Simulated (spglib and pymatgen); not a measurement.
Space group R3m, hexagonal axes (No. 160); a = 4.4526 Å, b = 4.4526 Å, c = 11.9255 Å, α = 90.00°, β = 90.00°, γ = 120.00°

```csv
atom,site,symmetry,x,y,z
Sb,3a,3m,0.0000,0.0000,0.2320
Bi,3a,3m,0.0000,0.0000,0.7680
```

List all atoms of the conventional cell.

6 atoms, in fractional coordinates:

```csv
atom,x,y,z
Sb,0.0000,0.0000,0.2320
Sb,0.3333,0.6667,0.8987
Sb,0.6667,0.3333,0.5653
Bi,0.0000,0.0000,0.7680
Bi,0.3333,0.6667,0.4347
Bi,0.6667,0.3333,0.1013
```

Structure: Materials Project mp-1227290, relaxed with DFT. By spglib and pymatgen, symprec 0.01 Å.
